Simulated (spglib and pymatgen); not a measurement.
This cell was written in a non-standard basis with a shifted origin.

```yaml
crystal:
  lattice:
    - [8.56133, 4.07966, -4.41552]
    - [-3.72651, -4.28323, 13.60175]
    - [-2.44838, -7.77729, 12.85163]
  atoms:
    - { symbol: S, position: [0.08560, 0.68386, 0.29506] }
    - { symbol: S, position: [0.97414, 0.07240, 0.29506] }
    - { symbol: S, position: [0.21098, 0.07240, 0.79506] }
    - { symbol: S, position: [0.22817, 0.43460, 0.79506] }
    - { symbol: S, position: [0.32244, 0.68386, 0.79506] }
    - { symbol: S, position: [0.72910, 0.75514, 0.79506] }
    - { symbol: S, position: [0.06841, 0.32166, 0.29506] }
    - { symbol: S, position: [0.56748, 0.00112, 0.29506] }
    - { symbol: S, position: [0.61523, 0.32166, 0.79506] }
    - { symbol: S, position: [0.68135, 0.43460, 0.29506] }
    - { symbol: S, position: [0.82150, 0.75514, 0.29506] }
    - { symbol: S, position: [0.47508, 0.00112, 0.79506] }
    - { symbol: Tm, position: [0.97168, 0.44110, 0.79506] }
    - { symbol: Tm, position: [0.84411, 0.63226, 0.79506] }
    - { symbol: Tm, position: [0.45247, 0.12400, 0.29506] }
    - { symbol: Tm, position: [0.83585, 0.12400, 0.79506] }
    - { symbol: Tm, position: [0.46073, 0.63226, 0.29506] }
    - { symbol: Tm, position: [0.34574, 0.31516, 0.79506] }
    - { symbol: Tm, position: [0.95084, 0.44110, 0.29506] }
    - { symbol: Tm, position: [0.32490, 0.31516, 0.29506] }
```

Q: Reduce this cell to its standard setting and name the space group.

A: Orthorhombic, point group mmm, Pearson symbol oP20; the primitive cell holds 20 atoms. Sites, in one of the equivalent choices of origin:

Space group Pnma (No. 62); a = 10.461 Å, b = 3.795 Å, c = 10.383 Å, α = β = γ = 90.00°

```json
[
 {"atom": "Tm", "site": "4c", "symmetry": ".m.", "x": "0.1917", "y": "0.7500", "z": "0.0041"},
 {"atom": "Tm", "site": "4c", "symmetry": ".m.", "x": "0.4896", "y": "0.2500", "z": "0.1870"},
 {"atom": "S", "site": "4c", "symmetry": ".m.", "x": "0.1184", "y": "0.7500", "z": "0.4443"},
 {"atom": "S", "site": "4c", "symmetry": ".m.", "x": "0.2266", "y": "0.2500", "z": "0.1935"},
 {"atom": "S", "site": "4c", "symmetry": ".m.", "x": "0.0462", "y": "0.2500", "z": "0.8730"}
]
```

The structure is the DFT-relaxed one (GGA, GGA+U or r2SCAN) of Materials Project entry mp-974. (spglib and pymatgen; tolerance 0.01 Å.)
